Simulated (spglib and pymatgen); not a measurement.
The cell below is in an arbitrary setting: basis, origin, orientation and order of atoms are not standard.

```
Dy2InPd2
1.0
    0.00000     0.00000     3.63499
    7.74039    -7.74039     3.63499
    0.00000     7.74039    -3.63499
Dy In Pd
4 2 4
Direct
  0.78237   0.42808   0.53480
  0.28237   0.58248   0.18920
  0.62797   0.92808   0.88040
  0.12797   0.08248   0.53480
  0.95517   0.25528   0.03480
  0.45517   0.75528   0.03480
  0.08327   0.62718   0.53480
  0.58327   0.38338   0.79100
  0.82707   0.88338   0.53480
  0.32707   0.12718   0.27860
```

Question: What is the symmetry of this crystal? Give space group, standard cell and sites.

Answer: Tetragonal, point group 4/mmm, Pearson symbol tP10; the primitive cell holds 10 atoms. Sites, in one of the equivalent choices of origin:

Space group P4/mbm (No. 127); a = 7.740 Å, b = 7.740 Å, c = 3.635 Å, α = 90.00°, β = 90.00°, γ = 90.00°

| atom | site | symmetry | x | y | z |
|---|---|---|---|---|---|
| Dy | 4h | m.2m | 0.1728 | 0.3272 | 0.5000 |
| In | 2a | 4/m.. | 0.0000 | 0.0000 | 0.0000 |
| Pd | 4g | m.2m | 0.3719 | 0.1281 | 0.0000 |

Structure: Materials Project mp-20870, relaxed with DFT. (spglib and pymatgen; tolerance 0.01 Å.)
